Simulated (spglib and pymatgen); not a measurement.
**Nb(SBr)₂: a form to analyse**

Space group C2/m (No. 12); a = 6.664 Å, b = 11.450 Å, c = 7.153 Å, α = γ = 90.00°, β = 109.52°

```tsv
atom	site	symmetry	x	y	z
Nb	4g	2	0.0000	0.1257	0.0000
S	4i	m	0.1386	0.0000	0.3020
S	4i	m	0.3215	0.0000	0.1290
Br	8j	1	0.2691	0.2958	0.2298
```

Question: List the strongest reflections for Cu Kα1 radiation (λ = 1.54056 Å).

Answer: Simulated powder pattern, Cu Kα1, λ = 1.54056 Å (kinematic, ideal powder, no thermal factors, no anomalous dispersion; the 30 strongest lines at most, above 1 %, up to 2θ = 90°):

```json
[
 {"2θ (°)": "13.12", "d (Å)": "6.742", "I/Imax (%)": "100", "hkl": "(001)"},
 {"2θ (°)": "15.46", "d (Å)": "5.725", "I/Imax (%)": "18", "hkl": "(020)"},
 {"2θ (°)": "16.08", "d (Å)": "5.507", "I/Imax (%)": "49", "hkl": "(110)"},
 {"2θ (°)": "17.54", "d (Å)": "5.051", "I/Imax (%)": "17", "hkl": "(-1 1 1)"},
 {"2θ (°)": "26.42", "d (Å)": "3.371", "I/Imax (%)": "9.8", "hkl": "(002)"},
 {"2θ (°)": "27.32", "d (Å)": "3.262", "I/Imax (%)": "12", "hkl": "(130)"},
 {"2θ (°)": "28.23", "d (Å)": "3.159", "I/Imax (%)": "13", "hkl": "(-1 3 1)"},
 {"2θ (°)": "28.39", "d (Å)": "3.141", "I/Imax (%)": "7.8", "hkl": "(200)"},
 {"2θ (°)": "30.75", "d (Å)": "2.905", "I/Imax (%)": "16", "hkl": "(022)"},
 {"2θ (°)": "31.77", "d (Å)": "2.814", "I/Imax (%)": "28", "hkl": "(-2 0 2)"},
 {"2θ (°)": "32.47", "d (Å)": "2.755", "I/Imax (%)": "86", "hkl": "(131)"},
 {"2θ (°)": "32.49", "d (Å)": "2.754", "I/Imax (%)": "15", "hkl": "(220)"},
 {"2θ (°)": "35.51", "d (Å)": "2.526", "I/Imax (%)": "27", "hkl": "(-2 2 2)"},
 {"2θ (°)": "38.55", "d (Å)": "2.334", "I/Imax (%)": "16", "hkl": "(-1 1 3)"},
 {"2θ (°)": "40.79", "d (Å)": "2.210", "I/Imax (%)": "9.7", "hkl": "(-2 0 3)"},
 {"2θ (°)": "41.34", "d (Å)": "2.182", "I/Imax (%)": "23", "hkl": "(042)"},
 {"2θ (°)": "41.38", "d (Å)": "2.180", "I/Imax (%)": "15", "hkl": "(-3 1 1)"},
 {"2θ (°)": "41.70", "d (Å)": "2.164", "I/Imax (%)": "8.5", "hkl": "(132)"},
 {"2θ (°)": "41.74", "d (Å)": "2.162", "I/Imax (%)": "9.3", "hkl": "(-2 4 1)"},
 {"2θ (°)": "42.58", "d (Å)": "2.121", "I/Imax (%)": "23", "hkl": "(-1 5 1)"},
 {"2θ (°)": "42.70", "d (Å)": "2.116", "I/Imax (%)": "21", "hkl": "(240)"},
 {"2θ (°)": "44.79", "d (Å)": "2.022", "I/Imax (%)": "11", "hkl": "(-1 3 3)"},
 {"2θ (°)": "45.54", "d (Å)": "1.990", "I/Imax (%)": "24", "hkl": "(202)"},
 {"2θ (°)": "47.32", "d (Å)": "1.919", "I/Imax (%)": "8.6", "hkl": "(-3 3 1)"},
 {"2θ (°)": "47.41", "d (Å)": "1.916", "I/Imax (%)": "7.2", "hkl": "(-1 5 2)"},
 {"2θ (°)": "49.02", "d (Å)": "1.857", "I/Imax (%)": "7.5", "hkl": "(-3 3 2)"},
 {"2θ (°)": "58.73", "d (Å)": "1.571", "I/Imax (%)": "13", "hkl": "(-1 7 1)"},
 {"2θ (°)": "63.09", "d (Å)": "1.472", "I/Imax (%)": "7.5", "hkl": "(153)"},
 {"2θ (°)": "64.11", "d (Å)": "1.451", "I/Imax (%)": "11", "hkl": "(-3 5 3)"},
 {"2θ (°)": "65.12", "d (Å)": "1.431", "I/Imax (%)": "7.3", "hkl": "(351)+(080)"}
]
```

Structure: Materials Project mp-1079264, relaxed with DFT. Worked out with spglib and pymatgen to 0.01 Å.
